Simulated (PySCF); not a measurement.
Delta-SCF ions had no search for a lower state. Excitations are Tamm–Dancoff values on a coarser integration grid. The basis has no diffuse functions, so Rydberg states are missing or too high.

# C$_{2}$H$_{3}$NO$_{2}$, SMILES `O=CNC=O` (O–C–N–C torsion 0°, C–N–C–O torsion 0°) (charge 0, multiplicity 1)

The numbers are results of PBE0-D4/def2-TZVP in PySCF, not measurements.

- HOMO: -7.68 eV
- dipole moment: 5.62 D
- LUMO: -1.29 eV
- HOMO–LUMO gap: 6.39 eV
- S1 excitation (TDA): 4.38 eV
- S1 oscillator strength: 0.002
- brightest of the four lowest singlets (TDA): 6.71 eV
- T1 excitation (TDA): 3.87 eV
- S1–T1 gap (TDA): 0.52 eV
- vertical ionisation energy (Delta-SCF): 9.97 eV
- total energy: -7701.50 eV
- cost: around 2.1 core-minutes (rough)

```xyz
8

O      1.4710    -1.3412    -0.0072
C      1.2494    -0.1691    -0.0249
N     -0.0023     0.4304    -0.0083
C     -1.2475    -0.1815     0.0318
O     -1.4564    -1.3558     0.0596
H      2.0463     0.5994    -0.0579
H     -0.0078     1.4387    -0.0279
H     -2.0527     0.5790     0.0348
```
